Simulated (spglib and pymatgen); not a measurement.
BaNdMnCoO5: a form to analyse

Space group P4mm (No. 99); a = 3.980 Å, b = 3.980 Å, c = 7.888 Å, α = 90.00°, β = 90.00°, γ = 90.00°

```json
[
 {"atom": "Ba", "site": "1a", "symmetry": "4mm", "x": "0.0000", "y": "0.0000", "z": "0.9905"},
 {"atom": "Nd", "site": "1a", "symmetry": "4mm", "x": "0.0000", "y": "0.0000", "z": "0.5061"},
 {"atom": "Mn", "site": "1b", "symmetry": "4mm", "x": "0.5000", "y": "0.5000", "z": "0.2574"},
 {"atom": "Co", "site": "1b", "symmetry": "4mm", "x": "0.5000", "y": "0.5000", "z": "0.7385"},
 {"atom": "O", "site": "2c", "symmetry": "2mm.", "x": "0.0000", "y": "0.5000", "z": "0.6922"},
 {"atom": "O", "site": "2c", "symmetry": "2mm.", "x": "0.0000", "y": "0.5000", "z": "0.3101"},
 {"atom": "O", "site": "1b", "symmetry": "4mm", "x": "0.5000", "y": "0.5000", "z": "0.0029"}
]
```

Problem. With the formal charges Ba +2, Nd +3, Mn +2, Co +3, O -2, give the electrostatic site potentials and the Ewald energy per formula unit.

Solution. Ewald energy -243.61 eV per BaNdMnCoO5 (-23505 kJ/mol). Potentials: Ba (1a) -18.32 V, Nd (1a) -27.93 V, Mn (1b) -29.35 V, Co (1b) -30.78 V, O (2c at 0.000, 0.500, 0.692) 26.10 V, O (2c at 0.000, 0.500, 0.310) 17.87 V, O (1b) 19.92 V (zero of potential: the cell average). This is the point-charge term alone, without repulsion, polarisation or covalency.

Coordinates from mp-1227840 of the Materials Project (computed, not measured). (spglib and pymatgen; tolerance 0.01 Å.)
